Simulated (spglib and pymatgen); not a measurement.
ErAsO4: a form to analyse

Space group I4₁/amd, origin choice 1 (No. 141); a = b = 6.9957 Å, c = 6.2631 Å, α = β = γ = 90.00°

```csv
atom,site,symmetry,x,y,z
Er,4b,-4m2,0.0000,0.0000,0.5000
As,4a,-4m2,0.0000,0.0000,0.0000
O,16h,.m.,0.1829,0.0000,0.1772
```

Problem. Treat the ions as point charges Er +3, As +5, O -2: what are the Madelung potentials and the lattice sum per formula unit?

Solution. Ewald energy -288.72 eV per ErAsO4 (-27858 kJ/mol). Potentials: Er (4b) -32.92 V, As (4a) -53.58 V, O (16h) 26.35 V (zero of potential: the cell average). This is the point-charge term alone, without repulsion, polarisation or covalency.

Coordinates from mp-772156 of the Materials Project (computed, not measured). (spglib and pymatgen; tolerance 0.01 Å.)
